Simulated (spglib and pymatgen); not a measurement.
This cell was written in a non-standard basis with a shifted origin.

```yaml
crystal:
  lattice:
    - [0.00000, 0.00000, -32.99222]
    - [-2.35044, 2.35044, 16.49611]
    - [0.00000, 4.70088, 0.00000]
  atoms:
    - { symbol: Hg, position: [0.35655, 0.59450, 0.24636] }
    - { symbol: Hg, position: [0.55795, 0.59450, 0.24636] }
    - { symbol: Hg, position: [0.75563, 0.59450, 0.24636] }
    - { symbol: Hg, position: [0.95703, 0.59450, 0.24636] }
    - { symbol: Mg, position: [0.15679, 0.59450, 0.24636] }
    - { symbol: Te, position: [0.90679, 0.59450, 0.74636] }
    - { symbol: Te, position: [0.30610, 0.59450, 0.74636] }
    - { symbol: Te, position: [0.70453, 0.59450, 0.74636] }
    - { symbol: Te, position: [0.10905, 0.59450, 0.74636] }
    - { symbol: Te, position: [0.50748, 0.59450, 0.74636] }
```

Task: Determine the space group and list the independent atoms.

Result: Tetragonal, point group -42m, Pearson symbol tI20; the primitive cell holds 10 atoms. Sites, in one of the equivalent choices of origin:

Space group I-4m2 (No. 119); a = b = 4.7009 Å, c = 32.9922 Å, α = β = γ = 90.00°

```json
[
 {"atom": "Mg", "site": "2b", "symmetry": "-4m2", "x": "0.0000", "y": "0.0000", "z": "0.5000"},
 {"atom": "Hg", "site": "4e", "symmetry": "2mm.", "x": "0.0000", "y": "0.0000", "z": "0.0988"},
 {"atom": "Hg", "site": "4e", "symmetry": "2mm.", "x": "0.0000", "y": "0.0000", "z": "0.3002"},
 {"atom": "Te", "site": "2d", "symmetry": "-4m2", "x": "0.5000", "y": "0.0000", "z": "0.2500"},
 {"atom": "Te", "site": "4f", "symmetry": "2mm.", "x": "0.0000", "y": "0.5000", "z": "0.1493"},
 {"atom": "Te", "site": "4f", "symmetry": "2mm.", "x": "0.5000", "y": "0.0000", "z": "0.0477"}
]
```

The structure is the DFT-relaxed one (GGA, GGA+U or r2SCAN) of Materials Project entry mp-1221973. By spglib and pymatgen, symprec 0.01 Å.
